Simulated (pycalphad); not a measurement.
Effect of Al content in Mn-Al

CALPHAD calculation (pycalphad, COST 507 light-alloy database (1999)), 1 atm. These are 1990s assessments: newer ones move some temperatures and phases. Phase fractions are per mole of atoms. Diffusion is slow at the low end, where real alloys seldom reach equilibrium.

```tsv
alloy	liquidus (°C)	first solid	solidus (°C)	phases at 477 °C
Mn-3.433Al (wt.%)	(withheld)	BCC_A2	(withheld)	(withheld)
Mn-7.119Al (wt.%)	1306	BCC_A2	1305	CUB_A13 1.00
Mn-11.09Al (wt.%)	1309	BCC_A2	1308	CUB_A13 1.00
Mn-15.37Al (wt.%)	1299	BCC_A2	1292	CUB_A13 1.00
Mn-25.05Al (wt.%)	1252	BCC_A2	1219	CUB_A13 1.00
```

What belongs in the gaps?


- Mn-3.433Al (wt.%), liquidus (°C): 1287
- Mn-3.433Al (wt.%), solidus (°C): 1281
- Mn-3.433Al (wt.%), phases at 477 °C: CBCC_A12 0.60, CUB_A13 0.40

BCC_A2 is bcc; CBCC_A12 is α-Mn; CUB_A13 is β-Mn.
